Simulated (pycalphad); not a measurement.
Computed with pycalphad from the COST 507 light-alloy database (1999), at 1 atm. The database dates from 1999; later assessments differ in places, in temperatures and in the compounds included. Phase fractions are per mole of atoms.

Question: Give the equilibrium state of Cr-16.66Mg (wt.%) at 770 K.

Answer: 
```
T = 770.00 K, P = 101325 Pa, N = 1 mol of atoms
G = -26866 J/mol, H = 12610 J/mol, S = 51.27 J/(mol K)  (SER reference)
chemical potentials (J/mol): Cr -24676, Mg -31990
phase             fraction      x(Cr)      x(Mg)
BCC_A2              0.7005     0.9999   5.26e-05
HCP_A3              0.2995   3.32e-05     1.0000
```

Question: Give the equilibrium state of Cr-16.66Mg (wt.%) at 1210 K.

Answer: bcc, fraction 0.701, with <0.01 Mg wt.%; liquid, fraction 0.299, with 99.98 Mg wt.%.

BCC_A2 is bcc; HCP_A3 is hcp.
